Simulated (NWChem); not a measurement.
System meant: CH6BeOSi; SMILES C[O][Be][SiH3]

Here is an NWChem input.

```
start job
memory heap 200 mb stack 900 mb global 1100 mb
geometry units angstroms noautoz
  Be     0.001470    -0.002451    -0.003463
  O     -0.697340    -0.332467    -1.164054
  C     -1.390818    -0.653372    -2.307519
  H     -2.146461     0.116366    -2.542362
  H     -0.711372    -0.735724    -3.173689
  H     -1.914878    -1.618566    -2.196078
  Si     1.085204     0.510145     1.800676
  H      0.728816    -0.384149     2.952197
  H      0.809900     1.914984     2.251063
  H      2.571568     0.403847     1.622618
end
basis spherical
  * library def2-svp
end
dft
  odft
  mult 2
  xc xpbe96 cpbe96
  iterations 150
  mulliken
end
task dft energy
```

End of the output:

```
                                 NWChem DFT Module
                                 -----------------

 Summary of "ao basis" -> "ao basis" (spherical)
 ------------------------------------------------------------------------------
       Tag                 Description            Shells   Functions and Types
 ---------------- ------------------------------  ------  ---------------------
 Be                         def2-svp                 5        9   3s2p
 O                          def2-svp                 6       14   3s2p1d
 C                          def2-svp                 6       14   3s2p1d
 H                          def2-svp                 3        5   2s1p
 Si                         def2-svp                 8       18   4s3p1d

 Summary of "ao basis" -> "ao basis" (spherical)
 ------------------------------------------------------------------------------
       Tag                 Description            Shells   Functions and Types
 ---------------- ------------------------------  ------  ---------------------
 Be                         def2-svp                 5        9   3s2p
 O                          def2-svp                 6       14   3s2p1d
 C                          def2-svp                 6       14   3s2p1d
 H                          def2-svp                 3        5   2s1p
 Si                         def2-svp                 8       18   4s3p1d

  number of electrons :                   38
  multiplicity        :                    2
 ------------------------------------------------------------------------
  no. of electrons and multiplicity not compatible                  38
 ------------------------------------------------------------------------
 ------------------------------------------------------------------------
  current input line :
    25: task dft energy
 ------------------------------------------------------------------------
 ------------------------------------------------------------------------
 There is an error in the input file
 ------------------------------------------------------------------------
 For more information see the NWChem manual at https://nwchemgit.github.io

0: no. of electrons and multiplicity not compatible:Received an Error in Communication
```

Question: Can this run be used? If not, why, and what is the fix?

Answer: The input was rejected before any calculation. Cause: the multiplicity doesn't fit the number of electrons (an even count wants an odd multiplicity, and the reverse). This input runs:
```
start job
memory heap 200 mb stack 900 mb global 1100 mb
geometry units angstroms noautoz
  Be     0.001470    -0.002451    -0.003463
  O     -0.697340    -0.332467    -1.164054
  C     -1.390818    -0.653372    -2.307519
  H     -2.146461     0.116366    -2.542362
  H     -0.711372    -0.735724    -3.173689
  H     -1.914878    -1.618566    -2.196078
  Si     1.085204     0.510145     1.800676
  H      0.728816    -0.384149     2.952197
  H      0.809900     1.914984     2.251063
  H      2.571568     0.403847     1.622618
end
basis spherical
  Be library def2-svp
  O library def2-svp
  C library def2-svp
  H library def2-svp
  Si library def2-svp
end
dft
  xc xpbe96 cpbe96
  iterations 150
  mulliken
end
task dft energy
```
It converges to -420.68926 Ha (PBE/def2-SVP).
